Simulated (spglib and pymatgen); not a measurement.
```cif
data_C2N4O8Pr4Si2
_chemical_formula_sum 'Pr4 Si2 C2 N4 O8'
_space_group_name_H-M_alt 'P-1'
_space_group_IT_number 2
_space_group_name_Hall '-P 1'
_cell_length_a 6.52103
_cell_length_b 6.73630
_cell_length_c 6.76700
_cell_angle_alpha 85.136
_cell_angle_beta 72.924
_cell_angle_gamma 74.738
loop_
_atom_site_label
_atom_site_type_symbol
_atom_site_symmetry_multiplicity
_atom_site_Wyckoff_symbol
_atom_site_fract_x
_atom_site_fract_y
_atom_site_fract_z
_atom_site_occupancy
Pr1 Pr 2 i 0.54100 0.69650 0.20220 1
Pr2 Pr 2 i 0.05700 0.24450 0.33210 1
Si1 Si 2 i 0.03830 0.71340 0.18400 1
C1 C 2 i 0.56070 0.19090 0.29390 1
N1 N 2 i 0.47430 0.09270 0.20960 1
N2 N 2 i 0.63940 0.29550 0.37910 1
O1 O 2 i 0.11460 0.87220 0.30480 1
O2 O 2 i 0.14250 0.38270 0.62970 1
O3 O 2 i 0.09840 0.20570 0.98290 1
O4 O 2 i 0.26710 0.52890 0.10440 1
```

Q: How many optical modes are there at Γ, of which symmetry, and which show in IR and Raman spectra?

A: Point group -1, 20 atoms in the primitive cell, 60 modes. Γ = 30Ag + 30Au. Acoustic: 3Au. IR active: 27Au. Raman active: 30Ag. Silent: none. (Labels as in phonopy's character tables, standard setting.)

Structure: Materials Project mp-1186715, relaxed with DFT. Analysis: spglib and pymatgen, 0.01 Å.
